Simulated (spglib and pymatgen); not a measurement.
Space group Cmmm (No. 65); a = 7.207 Å, b = 10.116 Å, c = 7.205 Å, α = β = γ = 90.00°

| atom | site | symmetry | x | y | z |
|---|---|---|---|---|---|
| Li | 8m | ..2 | 0.2500 | 0.2500 | 0.2338 |
| Li | 2b | mmm | 0.0000 | 0.5000 | 0.0000 |
| Cr | 2c | mmm | 0.0000 | 0.5000 | 0.5000 |
| Cl | 8o | .m. | 0.2694 | 0.0000 | 0.2681 |
| Cl | 4j | m2m | 0.5000 | 0.2334 | 0.5000 |
| Cl | 4i | m2m | 0.0000 | 0.2520 | 0.0000 |

### Question
With the formal charges Li +1, Cr +3, Cl -1, give the electrostatic site potentials and the Ewald energy per formula unit.

### Answer
Ewald energy -100.78 eV per Li5CrCl8 (-9724 kJ/mol). Potentials: Li (8m) -9.96 V, Li (2b) -9.21 V, Cr (2c) -22.67 V, Cl (8o) 10.80 V, Cl (4j) 11.57 V, Cl (4i) 9.08 V (zero of potential: the cell average). This is the point-charge term alone, without repulsion, polarisation or covalency.

The structure is the DFT-relaxed one (GGA, GGA+U or r2SCAN) of Materials Project entry mp-23361. (spglib and pymatgen; tolerance 0.01 Å.)
